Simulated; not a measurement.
## Do energy and pressure agree? Two volumes of CsBr (P4mm, 2 atoms in the cell)

```yaml
crystal:
  lattice:
    - [4.26855, 0.00000, 0.00000]
    - [0.00000, 4.26855, 0.00000]
    - [0.00000, 0.00000, 4.26855]
  atoms:
    - { symbol: Cs, position: [0.00000, 0.00000, 0.01171] }
    - { symbol: Br, position: [0.50000, 0.50000, 0.50000] }
```

Level of theory: PBE (plane waves, PAW).

Settings: basis.ecutwfc = 1010 eV; kpoints.mp_grid.grid = 6 6 6; hamiltonian.xc = pbe; hamiltonian.pseudopotentials = {kind: paw} (the program's default PAW files); scf.occupations.method = fermi_dirac; scf.occupations.width = 0.02 eV. This cutoff ends a ladder whose last two steps agree within 1 meV/atom.

The second cell is the first with its lattice scaled by 0.98, at the same fractional positions.

The starting cell has typed, rounded lattice constants, without a prior relaxation at this level. Its lattice was rescaled by up to half a per cent. One atom was moved a little off its site on purpose. The program's pressure includes its estimate of the finite-basis (Pulay) stress.

| cell | volume (Å³/atom) | pressure (GPa) | F less the first cell's (meV/atom) |
|---|---|---|---|
| first | 38.8876 | 1.28 | 0.00 |
| second | 36.6007 | 2.57 | ? |

Q: Estimate the energy of the second cell from the pressures, and the bulk modulus between the two volumes.

A: With P = −dF/dV, the trapezoid gives ΔF ≈ −(P₁ + P₂)/2 · ΔV = −(1.925 GPa) · (-2.2869 Å³) = 27.48 meV/atom (1 eV/Å³ = 160.22 GPa). The modulus at fixed fractional positions is B = −ΔP/Δln V = 21 GPa, a mean over the interval; zero pressure lies outside it, so this is not the modulus at equilibrium. P(V) is curved, so the trapezoid lies high by about |ΔV|³·B·(1 + B′)/(12·V̄²) = 0.46 meV/atom for an assumed B′ = 4, which leaves 27.02 meV/atom. The runs gave 26.97 meV/atom, a miss of 0.05 meV/atom. Cases were kept where this miss is small, so the page shows the method and is no test of it.

Left out of this page: 15 runs of the series outside the window shown, repeating another row's setting, or not comparable.

Keys are those of the program.
